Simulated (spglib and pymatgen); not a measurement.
Total pair distribution g(r) of the ideal crystal, all pairs weighted alike, broadened by a Gaussian of σ = 0.08 Å:

```
r (Å) | g(r)
      2.6 |  0.00
      2.7 |  0.03
      2.8 | #### 0.58
      2.9 | ################### 2.73
      3.0 | ################### 2.70
      3.1 | #### 0.56
      3.2 |  0.03
      3.3 | # 0.09
      3.4 | ######### 1.33
      3.5 | ############################## 4.38
      3.6 | ##################### 3.02
      3.7 | ### 0.44
      3.8 |  0.01
      3.9 |  0.00
      4.0 |  0.00
      4.1 |  0.02
      4.2 | #### 0.54
      4.3 | ################# 2.52
      4.4 | ################# 2.48
      4.5 | #### 0.63
      4.6 | ########## 1.50
      4.7 | ########################## 3.84
      4.8 | ############## 2.09
      4.9 | ## 0.24
      5.0 |  0.01
      5.1 | # 0.17
      5.2 | ###### 0.84
      5.3 | ###### 0.88
      5.4 | ## 0.33
      5.5 | ###### 0.90
      5.6 | ########### 1.62
      5.7 | ####### 1.00
      5.8 | ####### 1.06
      5.9 | ########### 1.64
      6.0 | #### 0.61
```

Q: To which candidate does the pair distribution belong?
A. Ba3Sn5, Cmcm (No. 63), a = 11.1587 Å, b = 9.1509 Å, c = 11.2560 Å, α = β = γ = 90.00°
B. BaSn2, P-3m1 (No. 164), a = b = 4.7138 Å, c = 5.6435 Å, α = β = 90.00°, γ = 120.00°
C. Ba2Sn, Pnma (No. 62), a = 8.8649 Å, b = 5.6897 Å, c = 10.6843 Å, α = β = γ = 90.00°
D. SnTe, Fm-3m (No. 225), a = b = c = 6.3716 Å, α = β = γ = 90.00°

A: B, BaSn2, P-3m1 (No. 164), a = b = 4.7138 Å, c = 5.6435 Å, α = β = 90.00°, γ = 120.00°

Other candidates: Ba2Sn, DFT-relaxed, Materials Project mp-1981; Ba3Sn5, DFT-relaxed, Materials Project mp-18636; SnTe, DFT-relaxed, Materials Project mp-1883.

Coordinates from mp-567510 of the Materials Project (computed, not measured). Worked out with spglib and pymatgen to 0.01 Å.
